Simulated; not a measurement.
A self-consistent single point of RuSi (R3, 8 atoms in the cell) with the unnamed code.

Computed with PBEsol, PAW files made with PBE (plane waves; the unnamed code).

The change in words: lattice scaled by 0.98; basis.ecutrho_ratio: default → 5. Reference geometry:
```yaml
crystal:
  lattice:
    - [4.68590, 0.00000, 0.00000]
    - [0.00000, 4.68590, 0.00000]
    - [0.00000, 0.00000, 4.68590]
  atoms:
    - { symbol: Si, position: [0.16200, 0.33800, 0.66200] }
    - { symbol: Si, position: [0.66200, 0.16200, 0.33800] }
    - { symbol: Si, position: [0.84416, 0.84416, 0.84416] }
    - { symbol: Si, position: [0.33800, 0.66200, 0.16200] }
    - { symbol: Ru, position: [0.87200, 0.62800, 0.37200] }
    - { symbol: Ru, position: [0.37200, 0.87200, 0.62800] }
    - { symbol: Ru, position: [0.12800, 0.12800, 0.12800] }
    - { symbol: Ru, position: [0.62800, 0.37200, 0.87200] }
```

Reference input (self-consistent single point, DFT, PBEsol, plane waves, PAW files made with PBE): basis.ecutwfc = 420 eV; kpoints.mp_grid.grid = 4 4 4; hamiltonian.xc = pbesol; hamiltonian.pseudopotentials = {kind: paw} (the program's default PAW files); scf.occupations.method = fermi_dirac; scf.occupations.width = 0.01 eV. This run's input differs from it in these lines:

Input for the unnamed code:
```diff
@@ -2,5 +2,5 @@
   lattice:
-    - [4.685900, 0.000000, 0.000000]
-    - [0.000000, 4.685900, 0.000000]
-    - [0.000000, 0.000000, 4.685900]
+    - [4.592182, 0.000000, 0.000000]
+    - [0.000000, 4.592182, 0.000000]
+    - [0.000000, 0.000000, 4.592182]
   atoms:
@@ -16,2 +16,3 @@
   ecutwfc: 420.0
+  ecutrho_ratio: 5
 kpoints:
```

Log, with long lists cut:

```
SCF iter   1: F=—  HF=-25761.473619 eV  |F-HF|=—  |Δ(HF+E_count)|=         —  Δρ=1.24e-1  dr2=1.62e1  ethr=3.10e-3  ⟨swp⟩=7.2  Hψ=2782  notcnv=0
all-band conjugate gradients solve this SCF's bands
preconditioner: auto → Resta (q_TF=auto, 2.643 Å⁻¹)
SCF iter   2: F=—  HF=-25757.924187 eV  |F-HF|=—  |Δ(HF+E_count)|=    3.55e0  Δρ=5.05e-2  dr2=2.18e0  ethr=3.10e-3  ⟨swp⟩=2.8  Hψ=1382  notcnv=0  defer=39
   [... lines left out ...]
SCF iter   5: F=—  HF=-25757.360178 eV  |F-HF|=—  |Δ(HF+E_count)|=   6.79e-4  Δρ=4.32e-4  dr2=2.03e-4  ethr=2.72e-6  ⟨swp⟩=2.0  Hψ=1222  notcnv=0  defer=33
SCF iter   6: F=—  HF=-25757.360133 eV  |F-HF|=—  |Δ(HF+E_count)|=   4.53e-5  Δρ=4.23e-5  dr2=1.42e-6  ethr=2.53e-7  ⟨swp⟩=2.0  Hψ=901  notcnv=0  defer=33
SCF iter   7: F=—  HF=-25757.360145 eV  |F-HF|=—  |Δ(HF+E_count)|=   1.17e-5  Δρ=9.58e-6  dr2=7.93e-8  ethr=1.25e-10  ⟨swp⟩=12.5  Hψ=3077  notcnv=0
SCF iter   8: F=-25757.360145 eV  HF=-25757.360145 eV  |F-HF|=4.05e-9  |Δ(HF+E_count)|=   1.13e-8  Δρ=2.27e-6  dr2=5.54e-9  ethr=9.92e-11  ⟨swp⟩=2.0  Hψ=2354  notcnv=0
SCF 1 converged in 8 iterations: F = -25757.360145 eV  dr2 = 5.54e-9
Free energy (F): -25757.360145 eV
Internal energy: -25757.360143 eV  (E = F + TS)
E sigma→0 (E₀):  -25757.360144 eV
Entropy (-TS):   -0.000001 eV (-0.000 meV/atom)
Fermi energy:    19.782673 eV
--- Forces (eV/Å), atoms counted from 1 ---
  atom   1  Si    -0.10311737     0.17278214    -0.12696310
  atom   2  Si    -0.12696310    -0.10311737     0.17278214
  atom   3  Si    -0.56600893    -0.56600893    -0.56600893
  atom   4  Si     0.17278214    -0.12696310    -0.10311737
  atom   5  Ru    -0.46018555     0.55209708    -0.21531386
  atom   6  Ru    -0.21531386    -0.46018555     0.55209708
  atom   7  Ru     0.74671853     0.74671853     0.74671853
  atom   8  Ru     0.55209708    -0.21531386    -0.46018555
--- Stress (GPa, compression-positive) ---
       20.446499       0.356436       0.356436
        0.356436      20.446499       0.356436
        0.356436       0.356436      20.446499
  P = ⅓ Tr σ = 20.4465 GPa (204.465 kbar)
  The stress holds the Pulay correction. Without it, at fixed plane waves, as pw.x and ABINIT print it: P = 20.2469 GPa
```

The run converged in 8 iterations. Against the reference run the free energy rises by 49.8 meV/atom, the pressure goes from 1.67 to 20.45 GPa, the largest force goes from 0.995 to 1.293 eV/Å and the gap on the mesh goes from 0.201 to 0.212 eV.

The starting cell has typed, rounded lattice constants, without a prior relaxation at this level. Its lattice was rescaled by up to half a per cent. One atom was moved a little off its site on purpose. For this run, on top of that: lattice scaled by 0.98. Spin polarisation is off. Forces in this geometry exceed 1 eV/Å. The unnamed code's pressure includes its estimate of the finite-basis (Pulay) stress.
